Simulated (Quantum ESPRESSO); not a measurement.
## Cl in CaF$_{2}$: quadrupolar couplings

Host, cell and atoms relaxed with PBE and no dispersion term (field gradients by a PBE PAW density (pw.x of a modified build of Quantum ESPRESSO, JTH datasets) with the all-electron reconstruction of Petrilli and co-workers, 22.5 Ha, k-mesh 4×4×4 through Γ):

| site | site symmetry | Vzz (10²¹ V/m²) | η_Q | ∣C_Q∣ (MHz) |
|---|---|---|---|---|
| Ca (atoms 1, 4, 7, 10) | m-3m | 0 | – | 0 (⁴³Ca) |
| F (atoms 2, 3, 5, 6, 8, 9, …) | -43m | 0 | – | – |

Its cell: a = 5.5117 Å, b = 5.5117 Å, c = 5.5117 Å, α = 90.00°, β = 90.00°, γ = 90.00°.

Changed cell (atom 2 is the new one; 25 Ha, k-mesh 4×4×4 through Γ):

```yaml
crystal:
  lattice:
    - [5.70202, 0.00000, 0.00000]
    - [0.00000, 5.70202, 0.00000]
    - [0.00000, 0.00000, 5.70202]
  atoms:
    - { symbol: Ca, position: [0.98710, 0.98710, 0.01290] }
    - { symbol: Cl, position: [0.25000, 0.25000, 0.75000] }
    - { symbol: F, position: [0.25000, 0.75000, 0.75000] }
    - { symbol: Ca, position: [0.98710, 0.51290, 0.48710] }
    - { symbol: F, position: [0.25000, 0.75000, 0.25000] }
    - { symbol: F, position: [0.25000, 0.25000, 0.25000] }
    - { symbol: Ca, position: [0.51290, 0.98710, 0.48710] }
    - { symbol: F, position: [0.75000, 0.25000, 0.25000] }
    - { symbol: F, position: [0.75000, 0.75000, 0.25000] }
    - { symbol: Ca, position: [0.51290, 0.51290, 0.01290] }
    - { symbol: F, position: [0.75000, 0.75000, 0.75000] }
    - { symbol: F, position: [0.75000, 0.25000, 0.75000] }
```
The cell was made here from a computed Materials Project entry: one of 8 F replaced by Cl, cell and atoms relaxed (PBE without dispersion, pw.x of Quantum ESPRESSO, symmetry kept). The parent is CaF2 in Fm-3m. The swapped cell is a model, not a known phase. Stability against distortions was not tested.

Quadrupole moments taken as inputs (sizes, barn, from the tables of PySCF and pymatgen): ⁴³Ca 0.0408, ³⁵Cl 0.0817.

Convention: |Vzz| is the largest principal value, η_Q = (Vxx − Vyy)/Vzz, |C_Q| = |eQVzz/h|. Cores are frozen. Against all-electron runs on small test molecules, this scheme's |Vzz| missed by −6 to +4 % (−29 % in KF) on F. Ca had no test against all-electron runs. The structure is static (0 K, no zero-point motion).

Q: What do the sites of the changed cell show?

A: 
```tsv
site	distance to atom 2 (Å)	Vzz (10²¹ V/m²)	η_Q	∣C_Q∣ (MHz)
Ca (atoms 1, 4, 7, 10)	2.60	-1.41	0.00	1.39
Cl (atom 2)	–	0	–	0
F1 (atoms 3, 6, 12)	2.85	-2.02	0.00	–
F2 (atoms 5, 8, 11)	4.03	1.22	0.00	–
F3 (atom 9)	4.94	0	–	–
```
The swap repeats in every cell, so this is an ordered compound and not a dilute impurity.
